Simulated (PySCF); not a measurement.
Gas-phase reaction: Ge2H6 + 5 Br2 = 2 GeBr2 + 6 HBr

Energies from PySCF, thermal terms from the rigid-rotor harmonic-oscillator model, ideal gas at 1 bar. † marks an energy on the PBE0/def2-TZVP geometry and frequencies; other levels use their own. CCSD(T) freezes the core. 6-31G* has spherical d functions here. All species are closed-shell singlets. B3LYP is the form with VWN-RPA correlation. Br, Ge: all electrons, no relativistic terms. CCSD(T) isn't extrapolated to the basis-set limit; its ΔH°(298 K) is -720.3 kJ in def2-SVP and -678.2 kJ in def2-TZVPP. The harmonic model lacks anharmonicity and excited electronic states, which grow with temperature; levels with a mode under 35 cm⁻¹ are left out. Internal rotation in Ge2H6 is treated as a harmonic vibration of one conformer, which makes the entropy rough. Soft modes under 120 cm⁻¹ make the harmonic entropy rough for GeBr2.

ΔH° and ΔS° at 298 K: B3LYP/def2-TZVP† -675 kJ, 304 J/K; CCSD(T)/def2-SVP† -720 kJ, 304 J/K; HF/6-31G* -696 kJ, 306 J/K.

Question: With the heat capacities included, give log10 K (1 bar) at 1000, 1400, 1600, 1800, 2500 K from B3LYP/def2-TZVP†, CCSD(T)/def2-SVP†, HF/6-31G*.

Answer: 
```tsv
T (K)	B3LYP/def2-TZVP†	CCSD(T)/def2-SVP†	HF/6-31G*
1000	51.1	53.5	52.4
1400	40.8	42.5	41.9
1600	37.5	39.0	38.5
1800	35.0	36.3	35.9
2500	29.1	30.1	29.9
```
